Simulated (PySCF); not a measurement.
Gas-phase reaction: 3 SnH3Cl + 5 O2 = SnHCl3 + Sn2O2 + 4 H2O2

Method: PySCF energies plus ideal-gas RRHO corrections (1 bar). † marks an energy on the PBE0/def2-TZVP geometry and frequencies. Open shells (unrestricted): O2 (multiplicity 3); the rest are closed-shell singlets. B3LYP is the form with VWN-RPA correlation. Sn: scalar-relativistic def2 core potential, no spin-orbit coupling. SnH3Cl, SnHCl3, Sn2O2: computed as isolated molecules; such fragments, hydroxides, amides, oligomers or adducts are transient or little studied in the gas.

M06-2X/def2-TZVP† gives ΔH°(298 K) = -1048 kJ.

Problem. What do r2SCAN/def2-TZVP†, ωB97X-V/def2-TZVP†, B3LYP/def2-TZVP† give?

Solution. r2SCAN/def2-TZVP†: -869 kJ; ωB97X-V/def2-TZVP†: -887 kJ; B3LYP/def2-TZVP†: -920 kJ. For scale, ΔH°(298 K) is -1048 kJ at this level, -987 kJ at ωB97M-V/def2-TZVP†, and runs from -2335 to -502 kJ over the 18 levels computed.
